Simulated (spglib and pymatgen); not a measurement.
Total pair distribution g(r) of the ideal crystal, all pairs weighted alike, broadened by a Gaussian of σ = 0.08 Å:

```tsv
r (Å)	g(r)
2.8	0.00
2.9	0.02
3.0	0.70
3.1	5.94
3.2	10.62
3.3	3.99
3.4	0.32
3.5	0.01
3.6	0.00
3.7	0.00
3.8	0.00
3.9	0.00
4.0	0.00
4.1	0.00
4.2	0.00
4.3	0.09
4.4	1.04
4.5	2.67
4.6	1.43
4.7	0.16
4.8	0.00
4.9	0.00
5.0	0.00
5.1	0.00
5.2	0.00
5.3	0.14
5.4	2.11
5.5	6.82
5.6	4.62
5.7	0.66
5.8	0.02
5.9	0.00
6.0	0.00
```

Task: Which structure gives this pair distribution?
A. MgSc, Pm-3m (No. 221), a = b = c = 3.5964 Å, α = β = γ = 90.00°
B. ScF3, R-3c, hexagonal axes (No. 167), a = b = 5.7028 Å, c = 13.9601 Å, α = β = 90.00°, γ = 120.00°
C. Mg3Sc, Pm-3m (No. 221), a = b = c = 4.5131 Å, α = β = γ = 90.00°
D. Sc4C3, I-43d (No. 220), a = b = c = 7.2144 Å, α = β = γ = 90.00°

Result: C, Mg3Sc, Pm-3m (No. 221), a = b = c = 4.5131 Å, α = β = γ = 90.00°

Other candidates: Sc4C3, DFT-relaxed, Materials Project mp-15661; MgSc, DFT-relaxed, Materials Project mp-1174; ScF3, DFT-relaxed, Materials Project mp-1078300.

The structure is the DFT-relaxed one (GGA, GGA+U or r2SCAN) of Materials Project entry mp-1185790. Analysis: spglib and pymatgen, 0.01 Å.
